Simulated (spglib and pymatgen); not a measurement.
This cell was written in a non-standard basis with a shifted origin.

```
CELL_PARAMETERS angstrom
      8.68325     5.00560     0.65931
      6.81767     7.16877    -5.03529
    -12.69079    -5.10854     6.13941
ATOMIC_POSITIONS crystal
  Ba 0.85307 0.27065 0.06172
  Ba 0.89285 0.81043 0.10150
  Ba 0.48797 0.50699 0.43296
  Ba 0.52775 0.04677 0.47274
  P  0.15469 0.55926 0.80542
  P  0.22613 0.75816 0.72904
  P  0.50141 0.40598 0.15214
  P  0.87941 0.91144 0.38232
  Pd 0.19167 0.28475 0.77173
  Pd 0.94607 0.53915 0.52613
  Pd 0.43475 0.77827 0.00833
  Pd 0.18915 0.03267 0.76273
```

Find the space group, the conventional cell and the occupied Wyckoff positions.

Monoclinic, point group 2/m, Pearson symbol mP12; the primitive cell holds 12 atoms. Sites, in one of the equivalent choices of origin:

Space group P2₁/c (No. 14); a = 6.3212 Å, b = 7.8059 Å, c = 7.8926 Å, α = γ = 90.00°, β = 128.17°

| atom | site | symmetry | x | y | z |
|---|---|---|---|---|---|
| Ba | 4e | 1 | 0.3682 | 0.4801 | 0.1825 |
| P | 4e | 1 | 0.0739 | 0.6734 | 0.3624 |
| Pd | 4e | 1 | 0.0032 | 0.8772 | 0.1215 |

The structure is the DFT-relaxed one (GGA, GGA+U or r2SCAN) of Materials Project entry mp-1227860. By spglib and pymatgen, symprec 0.01 Å.
